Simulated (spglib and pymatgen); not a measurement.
```cif
data_Al15Cu18Mg6
_chemical_formula_sum 'Mg6 Al15 Cu18'
_space_group_name_H-M_alt 'Pm-3'
_space_group_IT_number 200
_space_group_name_Hall '-P 2 2 3'
_cell_length_a 8.18633
_cell_length_b 8.18633
_cell_length_c 8.18633
_cell_angle_alpha 90.000
_cell_angle_beta 90.000
_cell_angle_gamma 90.000
loop_
_atom_site_label
_atom_site_type_symbol
_atom_site_symmetry_multiplicity
_atom_site_Wyckoff_symbol
_atom_site_fract_x
_atom_site_fract_y
_atom_site_fract_z
_atom_site_occupancy
Mg1 Mg 6 f 0.00000 0.50000 0.32079 1
Al1 Al 6 g 0.00000 0.16689 0.50000 1
Al2 Al 8 i 0.21788 0.21788 0.21788 1
Al3 Al 1 b 0.50000 0.50000 0.50000 1
Cu1 Cu 12 k 0.24540 0.33449 0.50000 1
Cu2 Cu 6 e 0.00000 0.00000 0.22750 1
```

Which lines does a powder of this crystal give with Cu Kα radiation (λ = 1.54184 Å)?

Simulated powder pattern, Cu Kα, λ = 1.54184 Å (kinematic, ideal powder, no thermal factors, no anomalous dispersion; the 30 strongest lines at most, above 1 %, up to 2θ = 90°):

| 2θ (°) | I/Imax (%) | hkl |
|---|---|---|
| 10.81 | 8.7 | (100) |
| 15.31 | 56 | (110) |
| 24.31 | 24 | (210)+(201) |
| 26.67 | 13 | (211) |
| 30.90 | 8.2 | (220) |
| 32.82 | 17 | (221)+(300) |
| 38.08 | 7.1 | (222) |
| 39.70 | 36 | (320)+(302) |
| 41.26 | 47 | (312)+(321) |
| 44.26 | 46 | (400) |
| 45.69 | 100 | (322)+(410) |
| 47.10 | 19 | (411)+(330) |
| 49.81 | 18 | (420)+(402) |
| 51.13 | 12 | (412)+(421) |
| 56.18 | 8.5 | (430)+(500) |
| 57.39 | 6.4 | (501)+(510) |
| 60.95 | 3.3 | (423)+(432) |
| 64.38 | 5.7 | (440) |
| 68.81 | 6.4 | (600)+(442) |
| 70.97 | 13 | (523)+(611) |
| 73.11 | 4.9 | (602)+(620) |
| 74.17 | 12 | (443)+(504) |
| 75.22 | 10 | (541)+(514) |
| 77.32 | 4.2 | (622) |
| 78.35 | 10 | (630)+(603) |
| 79.39 | 5.7 | (613)+(631) |
| 82.48 | 16 | (623)+(632) |
| 85.54 | 9.0 | (640)+(604) |
| 86.56 | 2.8 | (641)+(702) |
| 89.61 | 5.7 | (624)+(642) |

Structure: Materials Project mp-30178, relaxed with DFT. (spglib and pymatgen; tolerance 0.01 Å.)
